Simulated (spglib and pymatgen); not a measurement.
# Ho3Tl5 in Cmcm

Space group Cmcm (No. 63); a = 10.288 Å, b = 7.920 Å, c = 10.594 Å, α = β = γ = 90.00°

```csv
atom,site,symmetry,x,y,z
Ho,4c,m2m,0.0000,0.6133,0.2500
Ho,8e,2..,0.2071,0.0000,0.0000
Tl,4c,m2m,0.0000,0.0003,0.7500
Tl,8f,m..,0.0000,0.2998,0.0426
Tl,8g,..m,0.2280,0.2868,0.2500
```

All Tl atoms are moved by 0.15 Å along [111], the rest is kept.

Q: What space group results, and how do the sites split?

A: Triclinic, point group 1 (order 1, from 8), Pearson symbol aP16. (No energy is implied.) Sites in one of the equivalent settings:

Space group P1 (No. 1); a = 6.4916 Å, b = 6.4916 Å, c = 10.5938 Å, α = 90.00°, β = 90.00°, γ = 104.82°

| atom | site | symmetry | x | y | z |
|---|---|---|---|---|---|
| Ho | 1a | 1 | 0.3867 | 0.3867 | 0.2500 |
| Ho | 1a | 1 | 0.6134 | 0.6134 | 0.7500 |
| Ho | 1a | 1 | 0.2071 | 0.7929 | 0.5000 |
| Ho | 1a | 1 | 0.7929 | 0.2071 | 0.5000 |
| Ho | 1a | 1 | 0.7929 | 0.2071 | 0.0000 |
| Ho | 1a | 1 | 0.2071 | 0.7929 | 0.0000 |
| Tl | 1a | 1 | 0.9824 | 0.0003 | 0.2590 |
| Tl | 1a | 1 | 0.9818 | 0.9997 | 0.7590 |
| Tl | 1a | 1 | 0.6823 | 0.7002 | 0.0515 |
| Tl | 1a | 1 | 0.2819 | 0.2998 | 0.9664 |
| Tl | 1a | 1 | 0.2819 | 0.2998 | 0.5515 |
| Tl | 1a | 1 | 0.6823 | 0.7002 | 0.4664 |
| Tl | 1a | 1 | 0.9233 | 0.4852 | 0.2590 |
| Tl | 1a | 1 | 0.0409 | 0.5148 | 0.7590 |
| Tl | 1a | 1 | 0.4969 | 0.0588 | 0.7590 |
| Tl | 1a | 1 | 0.4673 | 0.9412 | 0.2590 |

Coordinates from mp-1188242 of the Materials Project (computed, not measured). Analysis: spglib and pymatgen, 0.01 Å.
